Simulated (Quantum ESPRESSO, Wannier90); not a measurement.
**Wannier functions of Fe₃Si (Fm-3m)**

```xyz
4
Lattice="0.0000 2.8137 2.8137 2.8137 0.0000 2.8137 2.8137 2.8137 0.0000" Properties=species:S:1:pos:R:3 pbc="T T T"
Fe    -1.4068    -1.4068    -1.4068
Fe     1.4068     1.4068     1.4068
Fe     2.8137     2.8137     2.8137
Si     0.0000     0.0000     0.0000
```
Starting moments (μB, in the order of the record's atoms Fe Fe Fe Si): 4.0 4.0 4.0 0.0.

Cell from Materials Project (mp-2199), symmetrised, no further relaxation. COD (Crystallography Open Database) has an entry of this formula and space group (matched by these alone). Method: PBEsol plane waves in Quantum ESPRESSO 7.5 (PseudoDojo norm-conserving files, 72 Ry, spinors with spin-orbit coupling, ferromagnetic start along z), Bloch states on a 4×4×4 mesh through Γ, Wannier90 4.0.1. Density: 14×14×14 mesh, cold smearing 0.01 Ry. Only the ferromagnetic state was computed; other magnetic orders were not tried.

A tight-binding model is made by disentanglement and projection with no localisation steps (num_iter = 0), so the 62 orbitals stay atom-like: hydrogen-like Fe: s;p;d; Si: s;p, axes along x, y, z; frozen window up to 3.00 eV relative to the Fermi level. It follows pw.x to 13 meV rms for states up to 1.0 eV relative to the Fermi level. Matrix elements depend on this choice of orbitals and windows.

The 45 largest hoppings ⟨m,0|H|n,R⟩ between different sites (one of each Hermitian pair; signs follow the real orbitals' lobes; the list may end inside a set of equal values):

```
m              n      R  distance of the centres (Å)  t (eV)  Im t (eV)
-------  -------  -----  ---------------------------  ------  ---------
Fe2 py↑  Fe1 py↑  0 1 0                         2.81   2.531      0.000
Fe2 px↑  Fe1 px↑  0 1 1                         2.81   2.531      0.000
Fe2 px↑  Fe1 px↑  1 0 0                         2.81   2.531      0.000
Fe2 py↑  Fe1 py↑  1 0 1                         2.81   2.531      0.000
Fe2 pz↑  Fe1 pz↑  0 0 1                         2.81   2.530      0.000
Fe2 pz↑  Fe1 pz↑  1 1 0                         2.81   2.530      0.000
Fe2 py↓  Fe1 py↓  0 1 0                         2.81   2.362      0.000
Fe2 px↓  Fe1 px↓  0 1 1                         2.81   2.362      0.000
Fe2 px↓  Fe1 px↓  1 0 0                         2.81   2.362      0.000
Fe2 py↓  Fe1 py↓  1 0 1                         2.81   2.362      0.000
Fe2 pz↓  Fe1 pz↓  0 0 1                         2.81   2.362      0.000
Fe2 pz↓  Fe1 pz↓  1 1 0                         2.81   2.362      0.000
Fe3 pz↓  Si4 pz↓  0 0 1                         2.81   2.140      0.000
Fe3 pz↓  Si4 pz↓  1 1 0                         2.81   2.140      0.000
Fe3 py↓  Si4 py↓  0 1 0                         2.81   2.126      0.000
Fe3 px↓  Si4 px↓  0 1 1                         2.81   2.126      0.000
Fe3 px↓  Si4 px↓  1 0 0                         2.81   2.126      0.000
Fe3 py↓  Si4 py↓  1 0 1                         2.81   2.126      0.000
Fe3 py↑  Si4 py↑  0 1 0                         2.81   2.069      0.000
Fe3 px↑  Si4 px↑  0 1 1                         2.81   2.069      0.000
Fe3 px↑  Si4 px↑  1 0 0                         2.81   2.069      0.000
Fe3 py↑  Si4 py↑  1 0 1                         2.81   2.069      0.000
Fe3 pz↑  Si4 pz↑  0 0 1                         2.81   2.069      0.000
Fe3 pz↑  Si4 pz↑  1 1 0                         2.81   2.069      0.000
Fe3 s↓    Fe1 s↓  1 1 1                         2.44  -1.653      0.000
Fe3 s↓    Fe2 s↓  0 0 0                         2.44  -1.653      0.000
Fe3 s↓    Fe2 s↓  0 0 1                         2.44  -1.653      0.000
Fe3 s↓    Fe2 s↓  0 1 0                         2.44  -1.653      0.000
Fe3 s↓    Fe1 s↓  0 1 1                         2.44  -1.653      0.000
Fe3 s↓    Fe2 s↓  1 0 0                         2.44  -1.653      0.000
Fe3 s↓    Fe1 s↓  1 0 1                         2.44  -1.653      0.000
Fe3 s↓    Fe1 s↓  1 1 0                         2.44  -1.653      0.000
Fe3 s↑    Fe1 s↑  1 1 1                         2.44  -1.594      0.000
Fe3 s↑    Fe2 s↑  0 0 0                         2.44  -1.594      0.000
Fe3 s↑    Fe2 s↑  0 0 1                         2.44  -1.594      0.000
Fe3 s↑    Fe2 s↑  0 1 0                         2.44  -1.594      0.000
Fe3 s↑    Fe1 s↑  0 1 1                         2.44  -1.594      0.000
Fe3 s↑    Fe2 s↑  1 0 0                         2.44  -1.594      0.000
Fe3 s↑    Fe1 s↑  1 0 1                         2.44  -1.594      0.000
Fe3 s↑    Fe1 s↑  1 1 0                         2.44  -1.594      0.000
Si4 s↑   Fe1 px↑  0 0 0                         2.44  -1.547     -0.003
Si4 s↑   Fe1 py↑  0 0 0                         2.44  -1.547      0.003
Si4 s↑   Fe2 px↑  0 0 0                         2.44   1.547      0.003
Si4 s↑   Fe2 py↑  0 0 0                         2.44   1.547     -0.003
Fe2 px↑   Si4 s↑  0 0 1                         2.44  -1.547      0.003
```
